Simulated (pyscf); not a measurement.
Optimised with ωB97X-D3(BJ)/def2-SVP in PySCF.

Q: What is the homolytic dissociation enthalpy (298 K, ωB97M-D3(BJ)/def2-TZVP) of the O–Si bond of HO–Si(Br)(Br)–Br, to OH• + Br–Si•(Br)–Br?

A: O–Si to OH• + Br–Si•(Br)–Br: 124.8 kcal/mol. The 7 functionals that were run give +118.2 (B3LYP-D3(BJ)) to +124.8 kcal/mol (ωB97M-D3(BJ)). Left out: the spin-orbit lowering of OH. Elements up to Kr have no core potential and no relativistic terms here.
